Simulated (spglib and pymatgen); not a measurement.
**Ca3Tl in Fm-3m**

```cif
data_Ca12Tl4
_chemical_formula_sum 'Ca12 Tl4'
_space_group_name_H-M_alt 'Fm-3m'
_space_group_IT_number 225
_space_group_name_Hall '-F 4 2 3'
_cell_length_a 8.05165
_cell_length_b 8.05165
_cell_length_c 8.05165
_cell_angle_alpha 90.000
_cell_angle_beta 90.000
_cell_angle_gamma 90.000
loop_
_atom_site_label
_atom_site_type_symbol
_atom_site_symmetry_multiplicity
_atom_site_Wyckoff_symbol
_atom_site_fract_x
_atom_site_fract_y
_atom_site_fract_z
_atom_site_occupancy
Ca1 Ca 4 b 0.50000 0.50000 0.50000 1
Ca2 Ca 8 c 0.25000 0.25000 0.25000 1
Tl1 Tl 4 a 0.00000 0.00000 0.00000 1
```

Task: Describe the stacking of atomic layers parallel to (211) and the surface mesh of an ideal cut.

Result: Surface mesh 5.693 Å × 13.946 Å, angle 90.0°, area 79.40 Å². The stacking repeats (up to a lateral shift) every 1.644 Å. Layers (atoms within 0.1 Å grouped), per mesh:

```tsv
layer	height (Å)	atoms	gap to next (Å)
1	0.00	Tl Ca3	1.64
```

Structure: Materials Project mp-30482, relaxed with DFT. Analysis: spglib and pymatgen, 0.01 Å.
